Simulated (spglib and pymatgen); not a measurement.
An unreduced description of a crystal follows.

```yaml
crystal:
  lattice:
    - [5.96640, 0.00000, 3.54476]
    - [2.98320, 5.16705, 0.00000]
    - [-5.96640, 0.00000, 0.00000]
  atoms:
    - { symbol: Ni, position: [0.94276, 0.64971, 0.40262] }
    - { symbol: Ni, position: [0.94276, 0.90792, 0.91904] }
    - { symbol: Ni, position: [0.94276, 0.39150, 0.66083] }
    - { symbol: P, position: [0.94276, 0.98305, 0.32749] }
    - { symbol: P, position: [0.44276, 0.64971, 0.16083] }
    - { symbol: P, position: [0.94276, 0.31638, 0.99416] }
    - { symbol: Rh, position: [0.44276, 0.64971, 0.55388] }
    - { symbol: Rh, position: [0.44276, 0.04276, 0.16083] }
    - { symbol: Rh, position: [0.44276, 0.25666, 0.76778] }
```

Question: Determine the space group and list the independent atoms.

Answer: Hexagonal, point group -6m2, Pearson symbol hP9; the primitive cell holds 9 atoms. Sites, in one of the equivalent choices of origin:

Space group P-62m (No. 189); a = b = 5.966 Å, c = 3.545 Å, α = β = 90.00°, γ = 120.00°

```
atom  site  symmetry       x       y       z
----  ----  --------  ------  ------  ------
Ni      3f       m2m  0.0000  0.2582  0.0000
P       2c      -6..  0.3333  0.6667  0.0000
P       1b      -62m  0.0000  0.0000  0.5000
Rh      3g       m2m  0.3931  0.3931  0.5000
```

Structure: Materials Project mp-1079265, relaxed with DFT. (spglib and pymatgen; tolerance 0.01 Å.)
